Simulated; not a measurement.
# Sc on Ag(110): change of the work function

Wanted: Δφ(θ) for Sc/Ag(110), starting from the hollow site.

Program: an electronic-structure code. Level of theory: plane-wave DFT, RPBE, built-in PAW. Results are calculated unless marked as measured.

**1. Starting point**

The cell holds 5 atoms: 5 Ag. Cell: a = 4.090 Å, b = 2.892 Å, c = 23.784 Å, α = 90.0°, β = 90.0°, γ = 90.0°. Vacuum lies along c.

As a file:

```cif
data_structure
_symmetry_space_group_name_H-M 'P 1'
_symmetry_Int_Tables_number 1
_cell_length_a 4.0900
_cell_length_b 2.8921
_cell_length_c 23.7841
_cell_angle_alpha 90.000
_cell_angle_beta 90.000
_cell_angle_gamma 90.000
_cell_volume 281.33
loop_
_atom_site_label
_atom_site_type_symbol
_atom_site_fract_x
_atom_site_fract_y
_atom_site_fract_z
_atom_site_occupancy
Ag1 Ag 0.00000 0.00000 0.37840 1
Ag2 Ag 0.50000 0.50000 0.43920 1
Ag3 Ag 0.00000 0.00000 0.50000 1
Ag4 Ag 0.50000 0.50000 0.56080 1
Ag5 Ag 0.00000 0.00000 0.62160 1
```

**2. The clean slab**

The bare slab comes first, as the zero from which every change is counted. The two lowest layers are held at bulk places and the upper ones relax. The dipole correction removes the false field that a one-sided slab makes across the periodic vacuum, so each face gets a flat vacuum level of its own.

Contents of input.yaml:

```yaml
crystal:
  lattice:
    - [4.09, 0.0, 0.0]
    - [0.0, 2.8920667351, 0.0]
    - [0.0, 0.0, 23.7841334701]
  atoms:
    - { symbol: Ag, position: [0.0, 0.0, 0.3784035273] }
    - { symbol: Ag, position: [0.5, 0.5, 0.4392017637] }
    - { symbol: Ag, position: [0.0, 0.0, 0.5] }
    - { symbol: Ag, position: [0.5, 0.5, 0.5607982363] }
    - { symbol: Ag, position: [0.0, 0.0, 0.6215964727] }
kpoints:
  mp_grid: { grid: [7, 10, 1] }
hamiltonian:
  xc: rpbe
scf:
  occupations: { method: fermi_dirac, width: 0.1 }
  convergence: { dr2_threshold: 1.0e-08 }
efield:
  axis: 3
  dipole_correction: true
  ramp_position: 0.97
  ramp_width: 0.06
relax:
  f_tol: 0.02
  max_steps: 60
  constraints: [{ sites: [0, 1] }]
output:
  write_potential: true
  write_density: true
  volumetric_format: npy
```

Launch:

```bash
> dft run input.yaml --threads 4 --pin off --max-ram 12288MiB --backend cpu --events-out ev --progress --plain --runs-dir out
```

Numbers of over 12 decimals in the logs are rounded to 6 here.

Log:

```text
Engine: dft, x86_64-unknown-linux-gnu
Pseudopotentials: kind: paw
Pseudopotential: Ag, paw, valence charge 19, recommended cutoff 420 eV (normal), Ag.paw
Functional definition: RPBE
  parameter kappa = 0.804
  parameter beta = 0.066725
  exchange = rpbe_x(kappa = kappa, mu = beta*pi^2/3)
  correlation = pbe_c(beta = beta)
Crystal: 5 atoms, lattice volume = 281.332 Å³
Basis set: ecut = 420 eV, 5495 PW (Γ), exchange–correlation on 60×40×320 points (8 copies of the dense FFT grid, shifted against one another)
Bands: 57, of which v1, the nominal top of the filled ones, is band 48 counted from 1 (47 counted from 0)
Symmetry: 4 space group operations
k-points: 24 of 70
Non-local potential: Ag, projectors of the file, l = 0: 3, l = 1: 2, l = 2: 2, l = 3: 1
PAW form: soft (Blöchl's): semilocal exchange-correlation on the pseudo side does not see the compensation charge
PAW frozen core: Ag, regenerated for the run's functional, and the local potential with it (the file was generated under x = pbe(κ = 0.804, μ = 0.219515), c = pbe(β = 0.066725))
PAW one-centre angular grid: Ag, 590 points (default); XC on 64 Gauss nodes
Initial density: superposition of atomic densities (neutral atoms: chi_scale 0, normalization atom), corrected by the library's trained network
Initial wavefunctions: pseudopotential atomic-orbital guess
Functional: x = rpbe, c = pbe(β = 0.066725)
SCF iter   1: F=—  HF=-37991.609963 eV  |F-HF|=—  |Δ(HF+E_count)|=         —  Δρ=3.41e-3  dr2=3.11e-2  ethr=1.77e-3  p=0.000 e·Å  D=1.57e-13 V/Å  ΔV_dip=-0.00 eV  dr2_dipole=1.69e-8  V_vac-E_F(+/−)=4.01/4.01 eV  ⟨swp⟩=8.3  Hψ=5666  notcnv=0  defer=11
efield: sawtooth ramp at fractional position 0.9700 (set: `efield.ramp_position`, or a place that a band, a saddle search or an elastic batch's reference lends), width 0.0600; the density the first Hamiltonian is built on has a dipole p = 0.000 e·Å; the dipole correction subtracts the counter field D = 1.57e-13 V/Å, which shifts the + side's vacuum level by -0.00 eV against the − side's; the planar-averaged density in the ramp window peaks in size at 3.7e-6 e/Å³
preconditioner: auto → LDOS  [metal: Δε(μ)=0.123 eV  Ē_g=8.636 eV  σ=0.100 eV  W_gap=0.30  n_scr=52 (ndim 8)  ℏωp=16.4 eV  f_vac=0.636  D(μ)=1.84/eV (n_scr^D=8)  β→1.0]
SCF iter   2: F=—  HF=-37991.626808 eV  |F-HF|=—  |Δ(HF+E_count)|=   1.68e-2  Δρ=5.23e-3  dr2=6.22e-2  ethr=3.27e-5  p=0.000 e·Å  D=2.38e-6 V/Å  ΔV_dip=-0.00 eV  dr2_dipole=1.06e-8  V_vac-E_F(+/−)=3.98/3.98 eV  ⟨swp⟩=2.3  Hψ=2921  notcnv=0  defer=48
SCF iter   3: F=—  HF=-37991.609034 eV  |F-HF|=—  |Δ(HF+E_count)|=   1.78e-2  Δρ=3.37e-4  dr2=2.02e-4  ethr=3.27e-5  p=0.000 e·Å  D=8.20e-7 V/Å  ΔV_dip=-0.00 eV  dr2_dipole=4.22e-9  V_vac-E_F(+/−)=4.01/4.01 eV  ⟨swp⟩=2.0  Hψ=2636  notcnv=0  defer=48
SCF iter   4: F=—  HF=-37991.608944 eV  |F-HF|=—  |Δ(HF+E_count)|=   9.01e-5  Δρ=1.01e-4  dr2=2.53e-5  ethr=2.13e-7  p=0.000 e·Å  D=7.17e-7 V/Å  ΔV_dip=-0.00 eV  dr2_dipole=8.76e-10  V_vac-E_F(+/−)=4.00/4.00 eV  ⟨swp⟩=3.0  Hψ=2719  notcnv=0  defer=48
SCF iter   5: F=—  HF=-37991.608980 eV  |F-HF|=—  |Δ(HF+E_count)|=   3.55e-5  Δρ=4.50e-5  dr2=6.42e-6  ethr=2.67e-8  p=-0.000 e·Å  D=-1.96e-8 V/Å  ΔV_dip=0.00 eV  dr2_dipole=1.33e-10  V_vac-E_F(+/−)=4.00/4.00 eV  ⟨swp⟩=2.0  Hψ=2469  notcnv=0  defer=48
SCF iter   6: F=—  HF=-37991.609003 eV  |F-HF|=—  |Δ(HF+E_count)|=   2.32e-5  Δρ=1.22e-5  dr2=4.01e-7  ethr=6.76e-9  p=-0.000 e·Å  D=-2.41e-7 V/Å  ΔV_dip=0.00 eV  dr2_dipole=3.52e-12  V_vac-E_F(+/−)=4.00/4.00 eV  ⟨swp⟩=2.0  Hψ=2015  notcnv=0  defer=46
SCF iter   7: F=—  HF=-37991.609003 eV  |F-HF|=—  |Δ(HF+E_count)|=   5.30e-8  Δρ=5.01e-6  dr2=8.31e-8  ethr=4.22e-10  p=-0.000 e·Å  D=-7.15e-8 V/Å  ΔV_dip=0.00 eV  dr2_dipole=5.24e-15  V_vac-E_F(+/−)=4.00/4.00 eV  ⟨swp⟩=2.0  Hψ=2466  notcnv=0  defer=46
SCF iter   8: F=-37991.609003 eV  HF=-37991.609003 eV  |F-HF|=5.49e-9  |Δ(HF+E_count)|=   3.48e-9  Δρ=1.08e-6  dr2=4.46e-9  ethr=1.05e-11  p=-0.000 e·Å  D=-5.60e-8 V/Å  ΔV_dip=0.00 eV  dr2_dipole=1.07e-12  V_vac-E_F(+/−)=4.00/4.00 eV  ⟨swp⟩=7.0  Hψ=8892  notcnv=0
SCF 1 converged in 8 iterations: F = -37991.609003 eV  dr2 = 4.46e-9
  greatest PAW one-centre occupation: 1.000 electrons in one spin orbital (limit 2), on the Ag atom at site 1 (counted from 0), in its partial waves of l = 0
relax step   1: F+E_penalty+E_count = -37991.60900307 eV  Δ(F+E_penalty+E_count) = +0.000e0 eV  max|allowed force component| = 4.089e-1 eV/Å  Δτ_max = 0.0000 Å  (8 SCF iters, accepted)
Initial density: handed on by an earlier stage of this run
Initial wavefunctions: those handed on with the density
iter 1 solved again at ethr=5.17e-5 eV; its pass at ethr=3.10e-3 eV (dr2=4.91e-2 eV) is discarded
SCF iter   1: F=—  HF=-37991.680296 eV  |F-HF|=—  |Δ(HF+E_count)|=         —  Δρ=3.93e-3  dr2=4.17e-2  ethr=5.17e-5  p=0.000 e·Å  D=1.53e-7 V/Å  ΔV_dip=-0.00 eV  dr2_dipole=9.77e-5  V_vac-E_F(+/−)=4.01/4.01 eV  ⟨swp⟩=2.0  Hψ=5377  notcnv=0  defer=49
efield: sawtooth ramp at fractional position 0.9700 (set: `efield.ramp_position`, or a place that a band, a saddle search or an elastic batch's reference lends), width 0.0600; the density the first Hamiltonian is built on has a dipole p = 0.000 e·Å; the dipole correction subtracts the counter field D = 1.53e-7 V/Å, which shifts the + side's vacuum level by -0.00 eV against the − side's; the planar-averaged density in the ramp window peaks in size at 7.0e-7 e/Å³
preconditioner: auto → LDOS  [metal: Δε(μ)=0.057 eV  Ē_g=8.463 eV  σ=0.100 eV  W_gap=0.14  n_scr=52 (ndim 8)  ℏωp=16.4 eV  f_vac=0.630  D(μ)=1.92/eV (n_scr^D=8)  β→1.0]
SCF iter   2: F=—  HF=-37991.677911 eV  |F-HF|=—  |Δ(HF+E_count)|=   2.38e-3  Δρ=2.99e-3  dr2=5.08e-2  ethr=4.39e-5  p=0.003 e·Å  D=2.16e-3 V/Å  ΔV_dip=-0.05 eV  dr2_dipole=9.33e-3  V_vac-E_F(+/−)=3.94/3.99 eV  ⟨swp⟩=2.0  Hψ=2519  notcnv=0  defer=49
SCF iter   3: F=—  HF=-37991.668595 eV  |F-HF|=—  |Δ(HF+E_count)|=   9.32e-3  Δρ=5.38e-4  dr2=2.74e-3  ethr=4.39e-5  p=-0.000 e·Å  D=-2.65e-4 V/Å  ΔV_dip=0.01 eV  dr2_dipole=6.02e-4  V_vac-E_F(+/−)=4.00/3.99 eV  ⟨swp⟩=2.0  Hψ=2116  notcnv=0  defer=49
SCF iter   4: F=—  HF=-37991.668861 eV  |F-HF|=—  |Δ(HF+E_count)|=   2.65e-4  Δρ=7.42e-4  dr2=1.39e-3  ethr=2.88e-6  p=-0.000 e·Å  D=-1.08e-4 V/Å  ΔV_dip=0.00 eV  dr2_dipole=1.63e-5  V_vac-E_F(+/−)=3.99/3.98 eV  ⟨swp⟩=2.0  Hψ=2475  notcnv=0  defer=49
SCF iter   5: F=—  HF=-37991.668488 eV  |F-HF|=—  |Δ(HF+E_count)|=   3.72e-4  Δρ=6.95e-5  dr2=2.17e-5  ethr=1.46e-6  p=-0.001 e·Å  D=-5.35e-4 V/Å  ΔV_dip=0.01 eV  dr2_dipole=2.86e-6  V_vac-E_F(+/−)=4.00/3.98 eV  ⟨swp⟩=2.0  Hψ=2491  notcnv=0  defer=49
SCF iter   6: F=—  HF=-37991.668542 eV  |F-HF|=—  |Δ(HF+E_count)|=   5.34e-5  Δρ=1.68e-5  dr2=8.93e-7  ethr=2.28e-8  p=-0.001 e·Å  D=-4.84e-4 V/Å  ΔV_dip=0.01 eV  dr2_dipole=1.73e-8  V_vac-E_F(+/−)=4.00/3.98 eV  ⟨swp⟩=2.0  Hψ=1997  notcnv=0  defer=49
SCF iter   7: F=—  HF=-37991.668551 eV  |F-HF|=—  |Δ(HF+E_count)|=   9.98e-6  Δρ=6.07e-6  dr2=9.08e-8  ethr=9.40e-10  p=-0.001 e·Å  D=-4.57e-4 V/Å  ΔV_dip=0.01 eV  dr2_dipole=2.67e-10  V_vac-E_F(+/−)=4.00/3.98 eV  ⟨swp⟩=2.0  Hψ=2176  notcnv=0  defer=49
SCF iter   8: F=—  HF=-37991.668552 eV  |F-HF|=—  |Δ(HF+E_count)|=   1.57e-7  Δρ=2.58e-6  dr2=1.86e-8  ethr=9.56e-11  p=-0.001 e·Å  D=-4.48e-4 V/Å  ΔV_dip=0.01 eV  dr2_dipole=1.34e-10  V_vac-E_F(+/−)=4.00/3.98 eV  ⟨swp⟩=2.0  Hψ=2228  notcnv=0  defer=49
SCF iter   9: F=-37991.668552 eV  HF=-37991.668552 eV  |F-HF|=1.04e-8  |Δ(HF+E_count)|=   1.99e-8  Δρ=8.99e-7  dr2=1.74e-9  ethr=1.05e-11  p=-0.001 e·Å  D=-4.44e-4 V/Å  ΔV_dip=0.01 eV  dr2_dipole=3.92e-11  V_vac-E_F(+/−)=4.00/3.98 eV  ⟨swp⟩=8.5  Hψ=8125  notcnv=0
SCF 2 converged in 9 iterations: F = -37991.668552 eV  dr2 = 1.74e-9
relax step   2: F+E_penalty+E_count = -37991.66855168 eV  Δ(F+E_penalty+E_count) = -5.955e-2 eV  max|allowed force component| = 6.327e-2 eV/Å  Δτ_max = 0.1949 Å  (9 SCF iters, accepted)
SCF iter   1: F=—  HF=-37991.672300 eV  |F-HF|=—  |Δ(HF+E_count)|=         —  Δρ=1.07e-3  dr2=3.44e-3  ethr=3.09e-5  p=-0.001 e·Å  D=-4.44e-4 V/Å  ΔV_dip=0.01 eV  dr2_dipole=1.41e-4  V_vac-E_F(+/−)=4.00/3.99 eV  ⟨swp⟩=3.8  Hψ=3490  notcnv=0  defer=49
efield: sawtooth ramp at fractional position 0.9700 (set: `efield.ramp_position`, or a place that a band, a saddle search or an elastic batch's reference lends), width 0.0600; the density the first Hamiltonian is built on has a dipole p = -0.001 e·Å; the dipole correction subtracts the counter field D = -4.44e-4 V/Å, which shifts the + side's vacuum level by +0.01 eV against the − side's; the planar-averaged density in the ramp window peaks in size at 9.0e-7 e/Å³
preconditioner: auto → LDOS  [metal: Δε(μ)=0.042 eV  Ē_g=8.435 eV  σ=0.100 eV  W_gap=0.11  n_scr=52 (ndim 8)  ℏωp=16.4 eV  f_vac=0.627  D(μ)=1.94/eV (n_scr^D=8)  β→1.0]
SCF iter   2: F=—  HF=-37991.672361 eV  |F-HF|=—  |Δ(HF+E_count)|=   6.06e-5  Δρ=9.43e-4  dr2=4.81e-3  ethr=3.62e-6  p=0.002 e·Å  D=1.13e-3 V/Å  ΔV_dip=-0.03 eV  dr2_dipole=1.09e-3  V_vac-E_F(+/−)=3.97/3.99 eV  ⟨swp⟩=2.1  Hψ=2708  notcnv=0  defer=47
SCF iter   3: F=—  HF=-37991.671489 eV  |F-HF|=—  |Δ(HF+E_count)|=   8.71e-4  Δρ=1.76e-4  dr2=3.02e-4  ethr=3.62e-6  p=0.000 e·Å  D=4.78e-5 V/Å  ΔV_dip=-0.00 eV  dr2_dipole=8.41e-5  V_vac-E_F(+/−)=3.99/3.99 eV  ⟨swp⟩=2.0  Hψ=2089  notcnv=0  defer=47
SCF iter   4: F=—  HF=-37991.671500 eV  |F-HF|=—  |Δ(HF+E_count)|=   1.07e-5  Δρ=1.98e-4  dr2=1.13e-4  ethr=3.18e-7  p=-0.000 e·Å  D=-8.33e-6 V/Å  ΔV_dip=0.00 eV  dr2_dipole=8.36e-6  V_vac-E_F(+/−)=3.99/3.99 eV  ⟨swp⟩=2.0  Hψ=2367  notcnv=0  defer=47
SCF iter   5: F=—  HF=-37991.671475 eV  |F-HF|=—  |Δ(HF+E_count)|=   2.50e-5  Δρ=2.54e-5  dr2=2.36e-6  ethr=1.19e-7  p=-0.000 e·Å  D=-1.59e-4 V/Å  ΔV_dip=0.00 eV  dr2_dipole=2.26e-7  V_vac-E_F(+/−)=3.99/3.98 eV  ⟨swp⟩=2.0  Hψ=2388  notcnv=0  defer=47
SCF iter   6: F=—  HF=-37991.671547 eV  |F-HF|=—  |Δ(HF+E_count)|=   7.22e-5  Δρ=5.67e-6  dr2=1.04e-7  ethr=2.49e-9  p=-0.000 e·Å  D=-1.50e-4 V/Å  ΔV_dip=0.00 eV  dr2_dipole=3.96e-9  V_vac-E_F(+/−)=3.99/3.98 eV  ⟨swp⟩=2.0  Hψ=2140  notcnv=0  defer=47
SCF iter   7: F=—  HF=-37991.671547 eV  |F-HF|=—  |Δ(HF+E_count)|=   1.33e-7  Δρ=2.03e-6  dr2=1.61e-8  ethr=1.09e-10  p=-0.000 e·Å  D=-1.39e-4 V/Å  ΔV_dip=0.00 eV  dr2_dipole=8.65e-10  V_vac-E_F(+/−)=3.99/3.98 eV  ⟨swp⟩=2.0  Hψ=2168  notcnv=0  defer=47
SCF iter   8: F=-37991.671547 eV  HF=-37991.671547 eV  |F-HF|=4.52e-9  |Δ(HF+E_count)|=   3.01e-8  Δρ=7.33e-7  dr2=1.48e-9  ethr=1.05e-11  p=-0.000 e·Å  D=-1.36e-4 V/Å  ΔV_dip=0.00 eV  dr2_dipole=1.97e-11  V_vac-E_F(+/−)=3.99/3.98 eV  ⟨swp⟩=8.3  Hψ=8090  notcnv=0
SCF 3 converged in 8 iterations: F = -37991.671547 eV  dr2 = 1.48e-9
relax step   3: F+E_penalty+E_count = -37991.67154733 eV  Δ(F+E_penalty+E_count) = -2.996e-3 eV  max|allowed force component| = 1.920e-2 eV/Å  Δτ_max = 0.0524 Å  (8 SCF iters, accepted)
NSCF: frozen V_eff on 24 k-points
the search or the solves at the SCF's close seem to have found levels that the self-consistency loop had missed (the run counts 1). By its estimate they hold under 1e-12 electrons; where the run keeps them, the occupations were computed again with them
SCF converged after 8 iterations
Free energy (F): -37991.671547 eV
Harris-Foulkes:  -37991.671547 eV  (|F-HF|=4.52e-9)
Internal energy: -37991.610585 eV  (E = F + TS)
E sigma→0 (E₀):  -37991.641066 eV
Entropy (-TS):   -0.060963 eV (-12.193 meV/atom)
Fermi energy:    2.526916 eV
Dipole field:    D = -0.000131 V/Å  (p = -0.000203 e·Å, saw-weighted, corrected)
Work function:   Φ+ = 3.9882 eV   Φ− = 3.9851 eV
Levels:          The Fermi level and band energies are counted from a zero that moves with the ramp; work functions are not
--- Per-component energies (eV) ---
  E_band       = -2554.588513
  E_kinetic    = 2635.404158
  E_local      = -140060.224755  (includes V_loc(G=0)·N_el)
  E_nonlocal   = 397.527472
  E_hartree    = 68851.405879
  E_xc         = -922.535494
  E_vxc        = -1169.302378  (∫ρ·V_xc dr)
  E_paw        = -19552.588989  (= ΣΔE_a)
  E_vpaw       = -2060.810396  (= ΣTr[D̂ρ^β])
  E_aug_tail   = 0.001677  (compensation charges beyond the density's cutoff)
  E_efield     = 0.000000  (sawtooth field / dipole correction)
  E_vefield    = 0.001422  (∫n·V_field dr)
  E_ewald      = 50659.952639
  E_core_change = -0.553172  (= ΣΔE_core)
  E_smearing   = -0.060963  (= −TS)
  E_closure    = 0.000000  (closes the sum)
  Σ components = -37991.671547   (vs F -37991.671547, Δ=0.00e0)
--- Forces (eV/Å), atoms counted from 1 ---
  atom   1  Ag     0.00000000    -0.00000000    -0.01479847
  atom   2  Ag     0.00000000    -0.00000000    -0.00519132
  atom   3  Ag     0.00000000     0.00000000     0.01744438
  atom   4  Ag     0.00000000    -0.00000000    -0.01665353
  atom   5  Ag     0.00000000     0.00000000     0.01919799
  max |Σ_I F_I| component: 9.47e-7 eV/Å
--- Band table (eV; the first three rows and the last of 24) ---
  k-point 0: bands = [... 44 lower, -0.5353, -0.4397, -0.2705, 0.8827, 3.0338, 5.2002, 5.4117, 6.3459, ... 5 higher]
  k-point 1: bands = [... 44 lower, -0.5662, -0.4010, -0.3127, 1.0442, 3.2541, 5.4053, 5.8290, 6.5305, ... 5 higher]
  k-point 2: bands = [... 44 lower, -0.5359, -0.4441, -0.2622, 1.5212, 3.8612, 5.9808, 6.9245, 7.0729, ... 5 higher]
  k-point 23: bands = [... 44 lower, -0.3022, 3.2277, 3.3647, 5.0822, 5.3040, 6.5418, 6.5811, 7.1546, ... 5 higher]
--- Relaxed structure (3 steps of the walk, 3 accepted, 0 SCFs on fresh bases) ---
  F+E_penalty+E_count = -37991.67154733 eV   max|allowed force component| = 1.920e-2 eV/Å
  atoms:
    - { symbol: Ag, position: [0.0, 0.0, 0.378404] }
    - { symbol: Ag, position: [0.5, 0.500000, 0.4392017637] }
    - { symbol: Ag, position: [0.0, 2.1368122352451832e-18, 0.504681] }
    - { symbol: Ag, position: [0.5, 0.500000, 0.570642] }
    - { symbol: Ag, position: [0.0, 4.3714526427708564e-18, 0.631172] }
```

Elapsed: 34 s, on 4 threads of Intel Xeon Platinum 8175M at 2.50GHz (Skylake/Cascade Lake), shared host; peak memory 0.78 GiB; 2.1 min of CPU time.

The steps of the relaxation:

```csv
step,energy less that of the first step (eV),largest force component (eV/Å)
1,0.0000,0.4089
2,-0.0595,0.0633
3,-0.0625,0.0192
```

Forces are held to the 4 operations that the run works with; a distortion that breaks them can't arise in this run.

The atoms that moved most (Å):

```csv
atom,dx,dy,dz,length
Ag4,0.000,0.000,0.234,0.234
Ag5,0.000,0.000,0.228,0.228
Ag3,0.000,0.000,0.111,0.111
```

The relaxed structure:

```xyz
5
Lattice="4.0900 0.0000 0.0000 0.0000 2.8921 0.0000 0.0000 0.0000 23.7841" Properties=species:S:1:pos:R:3
Ag    0.0000    0.0000    9.0000
Ag    2.0450    1.4460   10.4460
Ag    0.0000    0.0000   12.0034
Ag    2.0450    1.4460   13.5722
Ag    0.0000    0.0000   15.0119
```

This step gave:

| Item | Value |
| --- | --- |
| energy at zero smearing | -37991.6411 eV |
| work function, upper face | 3.988 eV |
| dipole along the normal | -2.03e-4 e·Å |

Running mean over 1.446 Å of the planar mean; the ramp of the sawtooth is left out. Table of electron's electrostatic potential energy less the Fermi level by z:

```csv
z (Å),electron's electrostatic potential energy less the Fermi level (eV)
3.0,3.98
3.5,3.98
4.0,3.98
4.5,3.98
5.0,3.98
5.5,3.98
6.0,3.96
6.5,3.90
7.0,3.71
7.5,2.96
8.0,0.659
8.5,-2.62
9.0,-5.01
9.5,-5.79
10.0,-5.91
10.5,-5.71
11.0,-5.38
11.5,-5.37
12.0,-5.49
12.5,-5.31
13.0,-5.31
13.5,-5.68
14.0,-5.94
14.5,-5.83
15.0,-5.08
15.5,-2.69
16.0,0.586
16.5,2.95
17.0,3.71
17.5,3.91
18.0,3.96
18.5,3.98
19.0,3.99
19.5,3.99
20.0,3.99
20.5,3.99
```

The relaxation took 3 steps and lowered the energy by 0.063 eV; the largest force on the free atoms ends at 0.019 eV/Å.

The work function of the upper face is 3.99 eV.

(Part 1 of 5 ends here.)

[Logs are printed without paths, hosts, clocks, repeated set-up lines and the standing remarks that a program may print on its own settings, such as how far it seeks lower states.]

[Hosts, paths, dates, database ids (printed as entryN), source tags and the programs' standing remarks are cut or masked in the printed files.]

[Maps of the electrostatic potential energy from the program leave out the sawtooth potential of an applied field or a dipole correction, so their vacuum need not be flat; planar profiles and work functions include it.]
